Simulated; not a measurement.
**Parameter sweep on CoPO4 (Cc, 12 atoms in the cell)**

```
CELL_PARAMETERS angstrom
      4.22612    -2.60941     0.00000
      4.22612     2.60941     0.00000
     -2.75115     0.00000     8.31497
ATOMIC_POSITIONS crystal
  Co 0.29357 0.71371 0.25615
  Co 0.71371 0.29357 0.75615
  P  0.32388 0.92488 0.62508
  P  0.92488 0.32388 0.12508
  O  0.43816 0.68016 0.73050
  O  0.68016 0.43816 0.23050
  O  0.19131 0.80447 0.45535
  O  0.80447 0.19131 0.95535
  O  0.21510 0.07898 0.20105
  O  0.07898 0.21510 0.70105
  O  0.00676 0.58052 0.11383
  O  0.58052 0.00676 0.61383
```
Moments meant for the start (each program seeds them in its own way; μB, in the order of the atoms Co Co P P O O O O O O O O): 3.0 3.0 0.0 0.0 0.0 0.0 0.0 0.0 0.0 0.0 0.0 0.0.

Base run A: PBEsol, default PAW files made with PBE, self-consistent single point.

Its settings: basis.ecutwfc = 420 eV; kpoints.mp_grid.grid = 4 4 2; hamiltonian.xc = pbesol; hamiltonian.pseudopotentials = {kind: paw} (the program's default PAW files); magnetization.spin_polarized = true; scf.occupations.method = gaussian; scf.occupations.width = 0.01 eV.

The starting cell comes from a database of computed structures (which also holds hypothetical and non-ambient phases and stackings), without a prior relaxation at this level. The magnetic order is the one reached from the typed start; others were not searched systematically. The program warned that, by what it read of turns of the moments, another magnetic order lies lower. The program's pressure includes its estimate of the finite-basis (Pulay) stress. Without a gap this mesh is coarse (it stands for a supercell whose shortest vector is 18 Å).

ΔF is the free energy per atom less that of run A. 

The first pressure column holds the program's estimate of the finite-basis (Pulay) stress, which hides part of the cutoff error; the other is without it.

In some runs the Pulay estimate is large (up to 110 GPa), a sign of a cutoff far from converged.

Runs:
- B: lattice scaled by 0.97
- C: lattice scaled by 0.97; basis.ecutwfc: 420 eV → 250 eV
- D: lattice scaled by 0.985
- E: lattice scaled by 0.985; basis.ecutwfc: 420 eV → 250 eV
- F: lattice scaled by 1.015
- G: lattice scaled by 1.015; basis.ecutwfc: 420 eV → 250 eV
- H: lattice scaled by 1.03
- I: lattice scaled by 1.03; basis.ecutwfc: 420 eV → 250 eV
- J: basis.ecutwfc: 420 eV → 250 eV

| run | ΔF (meV/atom) | pressure (GPa) | largest force (eV/Å) | size of the net moment (μB/atom) | pressure at a fixed set of plane waves (GPa) |
|---|---|---|---|---|---|
| A | 0.00 | 2.24 | 0.632 | 0.67 | 1.63 |
| B | 80.6 | 18.36 | 2.599 | 0.67 | 17.72 |
| C | 2067.2 | 21.82 | 3.131 | 0.67 | -92.66 |
| D | 24.2 | 9.49 | 1.523 | 0.67 | 8.86 |
| E | 1995.6 | 12.16 | 2.242 | 0.67 | -95.62 |
| F | 3.5 | -3.64 | 0.429 | 0.67 | -4.21 |
| G | 1959.0 | -1.27 | 0.999 | 0.67 | -98.78 |
| H | 31.0 | -8.36 | 1.035 | 0.67 | -8.92 |
| I | 1970.3 | -6.46 | 0.858 | 0.67 | -98.74 |
| J | 1961.2 | 5.09 | 1.502 | 0.67 | -97.60 |

Run H against A: The free energy rises by 31.0 meV/atom, the pressure goes from 2.24 to -8.36 GPa, the largest force goes from 0.632 to 1.035 eV/Å and the size of the net moment stays at 0.67 μB/atom.

Run J against A: The free energy goes up by 1.96 eV/atom, the pressure goes from 2.24 to 5.09 GPa, the largest force goes from 0.632 to 1.502 eV/Å and the size of the net moment stays at 0.67 μB/atom.

Keys are those of the program.
